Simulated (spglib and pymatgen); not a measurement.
BaCe2ZnS5 structure problem

A powder of BaCe2ZnS5 is tetragonal.

Simulated powder pattern, Cu Kα, λ = 1.54184 Å (kinematic, ideal powder, no thermal factors, no anomalous dispersion; the 18 strongest lines at most, above 1 %, up to 2θ = 90°):

| 2θ (°) | I/Imax (%) |
|---|---|
| 20.54 | 17 |
| 25.94 | 35 |
| 26.09 | 76 |
| 26.13 | 37 |
| 32.07 | 100 |
| 32.16 | 26 |
| 36.08 | 41 |
| 41.70 | 37 |
| 41.77 | 20 |
| 44.98 | 13 |
| 45.85 | 19 |
| 48.10 | 21 |
| 51.89 | 15 |
| 51.95 | 17 |
| 53.34 | 13 |
| 58.97 | 15 |
| 66.10 | 13 |
| 67.23 | 15 |

Question: What lattice and cell parameters give these lines?

Answer: Centring I, a = b = 7.871 Å, c = 13.739 Å, α = β = γ = 90.00°. Lines: 20.54° (112), 25.94° (004), 26.09° (202), 26.13° (211), 32.07° (213), 32.16° (220), 36.08° (310), 41.70° (215), 41.77° (224), 44.98° (314), 45.85° (206), 48.10° (402), 51.89° (413), 51.95° (420), 53.34° (008), 58.97° (424), 66.10° (318), 67.23° (523). The structure behind the pattern has space group I4/mcm (No. 140); the lines alone need not fix it.

Coordinates from mp-16453 of the Materials Project (computed, not measured). Worked out with spglib and pymatgen to 0.01 Å.
